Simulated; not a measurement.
# Fe(100) / 1 layer Al(100) / Fe(100): resistance against film thickness, part 3 of 3

How does the resistance across the layers grow with the film in Fe(100) / 1 layer Al(100) / Fe(100)?

unnamed code; plane-wave DFT, PBE, PAW files, collinear spin; ballistic transport by layer matching (Landauer), zero bias; PAW set soft_1.

So far. Step 6 (With 9 layers, k-mesh 13×13×1, film layers 9): The conductance of the junction is 3.2e14 S/m², 17 % over the 2.7e14 S/m² of the last finished run, no more than the error estimates, leads' steps apart, of 11 and 11 % together.

### 8. With 3 layers

The same run once more with an input made wrong on purpose.

This step: plane-wave DFT, PBE, PAW files, collinear spin; ballistic transport by layer matching (Landauer), zero bias; changed: output.transmission.e_range = [-0.02, 0.02], output.transmission.de = 0.01, scf.max_iter = 75; PAW set soft_1.

System of this step: Fe(100) / 3 layers Al(100) / Fe(100). The cell holds 16 atoms: 13 Fe and 3 Al. Cell: a = 2.866 Å, b = 2.866 Å, c = 24.687 Å, α = 90.0°, β = 90.0°, γ = 90.0°. It derives from Fe and Al. Regions: lead, 13 atoms (13 Fe); films, 3 atoms (3 Al). The structure is stacked along c, and the current runs across the ab planes.

Input file input.yaml:

```yaml
crystal:
  lattice:
    - [2.8665, 0.0, 0.0]
    - [0.0, 2.8665, 0.0]
    - [0.0, 0.0, 24.6866237424]
  atoms:
    - { symbol: Fe, position: [0.0, 0.0, 0.0290288785], spin: 3.0 }
    - { symbol: Fe, position: [0.5, 0.5, 0.0870866354], spin: 3.0 }
    - { symbol: Fe, position: [0.0, 0.0, 0.1451443923], spin: 3.0 }
    - { symbol: Fe, position: [0.5, 0.5, 0.2032021492], spin: 3.0 }
    - { symbol: Fe, position: [0.0, 0.0, 0.2612599061], spin: 3.0 }
    - { symbol: Fe, position: [0.5, 0.5, 0.319317663], spin: 3.0 }
    - { symbol: Al, position: [0.0, 0.0, 0.3892214015] }
    - { symbol: Al, position: [0.5, 0.5, 0.4709711215] }
    - { symbol: Al, position: [0.0, 0.0, 0.5527208416] }
    - { symbol: Fe, position: [0.5, 0.5, 0.6226245801], spin: 3.0 }
    - { symbol: Fe, position: [0.0, 0.0, 0.680682337], spin: 3.0 }
    - { symbol: Fe, position: [0.5, 0.5, 0.7387400939], spin: 3.0 }
    - { symbol: Fe, position: [0.0, 0.0, 0.7967978508], spin: 3.0 }
    - { symbol: Fe, position: [0.5, 0.5, 0.8548556077], spin: 3.0 }
    - { symbol: Fe, position: [0.0, 0.0, 0.9129133646], spin: 3.0 }
    - { symbol: Fe, position: [0.5, 0.5, 0.9709711215], spin: 3.0 }
magnetization:
  spin_polarized: true
kpoints:
  mp_grid: { grid: [13, 13, 1] }
hamiltonian:
  xc: pbe
  pseudopotentials: { kind: paw, paw: { folder: soft_1 } }
scf:
  occupations: { method: fermi_dirac, width: 0.1 }
  max_iter: 75
output:
  transmission:
    leads: [[0, 1]]
    kmesh: [26, 26]
    e_range: [-0.02, 0.02]
    de: 0.01
  write_potential: true
  write_density: true
  volumetric_format: npy
```

Run with:

```sh
> dft run input.yaml --threads 4 --pin off --max-ram 8192MiB --backend cpu --events-out ev --progress --plain --runs-dir out
```

Numbers of over 12 decimals in the logs are rounded to 6 here.

Log:

```text
[...]
Crystal: 16 atoms, lattice volume = 202.846 Å³
Basis set: ecut = 420 eV, 3959 PW (Γ)
Bands: 154, of which v1, the nominal top of the filled ones, is band 109 counted from 1 (108 counted from 0)
Symmetry: 16 space group operations
[...]
k-points: 28 of 169
[...]
Starting moments: Σ|m| = 39 μB on 13 of 16 sites
[...]
SCF iter   1: F=—  HF=-59858.089806 eV  |F-HF|=—  |Δ(HF+E_count)|=         —  Δρ=9.27e-2 (↑9.27e-2 ↓3.89e-2)  dr2=1.68e1  dr2_m=5.47e0  M=28.175 μB ∫|m|=29.009 μB  β_m=0.30  ethr=3.10e-3  ⟨swp⟩=4.9  Hψ=28329  notcnv=0  defer=200
[...]
SCF iter  20: F=-59859.163498 eV  HF=-59859.163498 eV  |F-HF|=1.65e-8  |Δ(HF+E_count)|=   3.67e-9  Δρ=9.89e-7 (↑8.99e-7 ↓9.89e-7)  dr2=1.66e-8  dr2_m=1.74e-10  M=28.790 μB ∫|m|=30.818 μB  ethr=3.58e-11  ⟨swp⟩=7.9  Hψ=31505  notcnv=0
SCF 1 converged in 20 iterations: F = -59859.163498 eV  dr2 = 1.66e-8
[...]
transmission: 735 of 7350 steps passed
transmission: 1470 of 7350 steps passed
[...]
transmission: 7350 of 7350 steps passed
SCF converged after 20 iterations
Magnetization: 28.7895 μB (122.8948 up, 94.1052 down)
Absolute magnetization: 30.8219 μB (∫|ρ↑−ρ↓|, with the PAW one-centre terms)
[...]
Per-site moments (μB) at R_I (Å): [(2.268406, 1.024016), (2.286151, 1.024016), (2.281792, 1.024016), (2.327855, 1.024016), (2.351942, 1.024016), (2.126442, 1.024016), (-0.048378, 1.098088), (-0.00605315, 1.179868), (-0.048378, 1.098088), (2.126442, 1.024016), (2.351942, 1.024016), (2.327855, 1.024016), (2.281792, 1.024016), (2.286151, 1.024016), (2.268406, 1.024016), (2.272042, 1.024016)]
Free energy (F): -59859.163498 eV
[...]
Internal energy: -59858.655019 eV  (E = F + TS)
E sigma→0 (E₀):  -59858.909259 eV
Entropy (-TS):   -0.508479 eV (-31.780 meV/atom)
Fermi energy:    15.208057 eV
[...]
--- Band table (eV; the first three rows and the last of 56) ---
  k-point 0 ↑: bands = [... 105 lower, 14.0768, 14.0961, 14.1385, 14.1977, 14.2684, 14.3143, 14.3143, 14.3658, ... 41 higher]
  k-point 1 ↑: bands = [... 105 lower, 14.0633, 14.0811, 14.1259, 14.1746, 14.2369, 14.2504, 14.3235, 14.4044, ... 41 higher]
  k-point 2 ↑: bands = [... 105 lower, 14.0716, 14.0930, 14.0983, 14.1583, 14.1825, 14.1916, 14.3305, 14.3940, ... 41 higher]
  k-point 27 ↓: bands = [... 105 lower, 16.9551, 16.9759, 17.0107, 17.0516, 17.0918, 17.1445, 17.1666, 17.1689, ... 41 higher]
--- Transmission ---
  basis      : 69 plane waves across, 35 finite elements along
  points     : 105, standing for a mesh of 26 x 26
[...]
channels       : 1.979290e0 up, 8.964497e-1 down
    conductance    : none, the energies end too early or step too widely for 300 K: set another output.transmission.e_range or a lower de, or, where they end at an eighth of basis.ecutwfc, a higher one
    slowest decay  : 0.0583 /Å at (0.4615, 0.1154)
  junction   : crystal 0 to crystal 0, 0.00 to 21.82 Å
    transmission   : 6.555102e-1 up, 3.362250e-1 down
[...]
```

Wall time 2.3 min (4 threads of Arm Neoverse V1, shared host); peak memory 1.7 GiB; 8.3 min of CPU time.

Residual by cycle:

cycle, log10 residual and a bar from the least value:
```
        1        1.2 #############################
        3        1.6 ##############################
        4        1.5 ##############################
        6       -0.7 #######################
        8       -2.6 #################
       10       -2.3 ##################
       11       -3.4 ##############
       13       -4.1 ############
       15       -5.6 #######
       17       -6.6 ####
       18       -7.1 ##
       20       -7.8
```

The run finished. A setting was moved off its sound value on purpose, so it serves as a test and not as the result.

The fault put into the input: a range too narrow for a conductance (output.transmission.e_range = [-0.02, 0.02] and output.transmission.de = 0.01).

### 9. Outcome

```yaml
area_resistance_1_layer: 1.53 fΩ m²
area_resistance_3_layers: 1.40 fΩ m²
area_resistance_5_layers: 2.32 fΩ m²
area_resistance_7_layers: 2.81 fΩ m²
area_resistance_9_layers: 2.33 fΩ m²
```

**Reading.** The stack adds 1.5 fΩ m² with 1 layer and 2.3 fΩ m² with 9. Between 3 and 9 layers it doesn't move one way: it lies between 1.40 (at 3) and 2.81 fΩ m² (at 7), and 1 of the steps exceeds the two runs' error estimates together. Atoms sit on ideal sites and aren't relaxed. One magnetic start was tried, and the two spins conduct in parallel without mixing. The program's error estimates for the conductances, leads' steps apart, run from 4.3 to 11 %.

[Logs are printed without paths, hosts, clocks, repeated set-up lines and the standing remarks that a program may print on its own settings, such as how far it seeks lower states.]

[Hosts, paths, dates, database ids (printed as entryN), source tags and the programs' standing remarks are cut or masked in the printed files.]
